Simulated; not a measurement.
System: H₂Al, doublet: symmetric bend, bond length relaxed. Scanned: H-Al-H angle. Other coordinates (Al-H bond length) were minimised at B3LYP/def2-TZVP.

The free coordinates were minimised at B3LYP/def2-TZVP in PySCF; the energy column is full CI/cc-pVTZ, frozen core in the unnamed code, in kJ/mol.

```csv
a / °,Al-H bond length / Å,E
170.38,1.566,83.2
164.44,1.578,69.1
157.94,1.587,52.9
148.96,1.593,32.8
140.08,1.595,17.0
132.73,1.596,7.6
124.68,1.598,1.5
117.96,1.600,0.0
107.91,1.604,4.4
99.29,1.608,15.3
91.23,1.615,32.0
85.46,1.620,48.2
74.24,1.632,91.1
69.06,1.639,116.3
60,1.649,169.1
```

The scan ran from 180.0 to 60.0; beyond the range shown the relaxed coordinates jump or full CI changes its symmetry label.
